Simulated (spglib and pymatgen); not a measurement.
# Gd$_{2}$MgPtO$_{6}$: a form to analyse

Gd₂MgPtO₆: monoclinic, a = 5.3674 Å, b = 5.6963 Å, c = 9.3695 Å, α = 90.00°, β = 124.61°, γ = 90.00°.

Task: Compute d for (2 3 -1) and (3 -2 3) and their interplanar angle.

Result: d(2 3 -1) = 1.521 Å, d(3 -2 3) = 0.982 Å, angle between normals 79.5°; both lie in the zone [7 -9 -13].

Task: Compute d for (210) and (2 -1 1) and their interplanar angle.

Result: d(210) = 2.059 Å, d(2 -1 1) = 1.770 Å, angle between normals 40.9°; both lie in the zone [1 -2 -4].

Task: Compute d for (301) and (3 1 -1) and their interplanar angle.

Result: d(301) = 1.315 Å, d(3 1 -1) = 1.564 Å, angle between normals 23.9°; both lie in the zone [-1 6 3].

The structure is the DFT-relaxed one (GGA, GGA+U or r2SCAN) of Materials Project entry mp-1212711. (spglib and pymatgen; tolerance 0.01 Å.)
